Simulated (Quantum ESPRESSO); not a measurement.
**Habitual settings against a tight run: CaPd2 (Fd-3m, 6 atoms in the cell)**

Self-consistent single point.

```
CaPd2
1.0
   -3.80662     0.00000     3.80662
    0.00000     3.80662     3.80662
   -3.80662     3.80662     0.00000
Ca Pd
2 4
Cartesian
 -5.70993   5.70993   5.70993
 -3.80662   3.80662   3.80662
 -0.95165   2.85496   2.85496
 -0.95165   0.95165   0.95165
 -2.85496   0.95165   2.85496
 -2.85496   2.85496   0.95165
```

Method: LDA (PZ), GBRV 1.5 ultrasoft (LDA) pseudopotentials (plane waves; Quantum ESPRESSO).

Base settings: ecutwfc = 40 Ry; ecutrho = 320 Ry; occupations = smearing; smearing = marzari-vanderbilt; degauss = 0.0073499 Ry; potentials = {Ca: ca_lda_v1.uspp.F.UPF, Pd: pd_lda_v1.4.uspp.F.UPF}; K_POINTS = automatic 6 6 6 0 0 0; conv_thr = 1e-11 Ry.

Tight run (finer mesh or higher cutoff; not a proven limit): ecutwfc: 40 Ry → 56 Ry; ecutrho: 320 Ry → 448 Ry; conv_thr: 1e-11 Ry → 7.3e-11 Ry; K_POINTS: automatic 6 6 6 0 0 0 → automatic 9 9 9 0 0 0. It gave Fermi level (on the code's own zero) 14.00 eV; pressure -4.10 GPa.

Quick runs, as changes from the base:
- A: the base itself
- B: ecutwfc: 40 Ry → 28 Ry; ecutrho: 320 Ry → 224 Ry; conv_thr: 1e-11 Ry → 7.3e-06 Ry; K_POINTS: automatic 6 6 6 0 0 0 → automatic 8 8 8 1 1 1
- C: ecutwfc: 40 Ry → 24 Ry; ecutrho: 320 Ry → 192 Ry; K_POINTS: automatic 6 6 6 0 0 0 → automatic 1 1 1 0 0 0
- D: ecutwfc: 40 Ry → 38 Ry; ecutrho: 320 Ry → 304 Ry; smearing: marzari-vanderbilt → methfessel-paxton; degauss: 0.0073499 Ry → 0.036749 Ry; pseudopotentials: {Ca: ca_lda_v1.uspp.F.UPF, Pd: pd_lda_v1.4.uspp.F.UPF} → {Ca: Ca_pbe_v1.uspp.F.UPF, Pd: Pd_ONCV_PBE-1.0.oncvpsp.upf}; K_POINTS: automatic 6 6 6 0 0 0 → automatic 4 4 4 0 0 0; input_dft: default → pbesol [PBEsol]
- E: ecutwfc: 40 Ry → 24 Ry; ecutrho: 320 Ry → 192 Ry; smearing: marzari-vanderbilt → gaussian; degauss: 0.0073499 Ry → 0.0147 Ry; K_POINTS: automatic 6 6 6 0 0 0 → automatic 3 3 3 1 1 1
- F: ecutwfc: 40 Ry → 32 Ry; ecutrho: 320 Ry → 256 Ry; K_POINTS: automatic 6 6 6 0 0 0 → automatic 2 2 2 0 0 0

Energies are extrapolated to zero smearing width, which holds to low order in the width alone (under cold and Methfessel-Paxton smearing the free energy itself is taken).

Dashes: pressure of B, not trusted under this conv_thr with d or f elements; energy of D, another energy zero.

† marks runs with another functional, U, potentials or spin treatment: their distance from the tight run is not a convergence error alone.

The count of work is k-points × plane waves × bands × iterations; it is no time. Core times come from one kind of shared machine and are given to one figure; runs under 30 s give none.

The starting cell comes from a database of computed structures (which also holds hypothetical and non-ambient phases and stackings), without a prior relaxation at this level. Its lattice was rescaled by a random factor within 2.5 % of one. Spin polarisation is off. In the base run, with a pressure of about -4 GPa the cell is away from its equilibrium volume at this level.

```
run  energy less tight (meV/atom)  pressure less tight (GPa)  count of work / tight  core time / tight (rough)
---  ----------------------------  -------------------------  ---------------------  -------------------------
A                             8.4                       0.00                   0.28                        0.3
B                           590.2                          –                   0.42                        0.4
C                          4854.4                    -112.79                  0.036                        0.2
D†                              –                      -8.14                   0.11                        0.1
E                          2693.0                    -133.71                  0.048                       0.08
F                            49.9                      -7.89                  0.041                        0.1
```

Among the runs at the tight run's level, the energy misses run from 8.4 to 4854.4 meV/atom.
